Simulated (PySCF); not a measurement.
Gas-phase reaction: 2 H2 + 6 SiHF2 → 4 SiHF3 + Si2H6

Computed with PySCF and rigid-rotor harmonic-oscillator thermochemistry at 1 bar. † marks an energy on the PBE0/def2-TZVP geometry and frequencies; other levels use their own. 6-31G* has spherical d functions here. Open shells (unrestricted): SiHF2 (multiplicity 2); the rest are closed-shell singlets. B3LYP is the form with VWN-RPA correlation. SiHF2: computed as isolated molecules; such fragments, hydroxides, amides, oligomers or adducts are transient or little studied in the gas. The harmonic model lacks anharmonicity and excited electronic states, which grow with temperature; levels with a mode under 35 cm⁻¹ are left out. Internal rotation in Si2H6 is treated as a harmonic vibration of one conformer, which makes the entropy rough.

ΔH° and ΔS° at 298 K: B3LYP/6-31G* -1149 kJ, -508 J/K; B3LYP/def2-TZVP† -1105 kJ, -507 J/K; BLYP/def2-TZVP† -1040 kJ, -507 J/K; PBE/def2-SVP -1102 kJ, -506 J/K.

Task: With the heat capacities included, give log10 K (1 bar) at 600, 1200, 1600, 1800, 2500 K from B3LYP/6-31G*, B3LYP/def2-TZVP†, BLYP/def2-TZVP†, PBE/def2-SVP.

Result: 
```csv
T (K),B3LYP/6-31G*,B3LYP/def2-TZVP†,BLYP/def2-TZVP†,PBE/def2-SVP
600,73.3,69.5,63.9,69.3
1200,23.3,21.5,18.7,21.5
1600,11.0,9.7,7.5,9.7
1800,6.9,5.8,3.9,5.8
2500,-2.1,-2.8,-4.2,-2.8
```
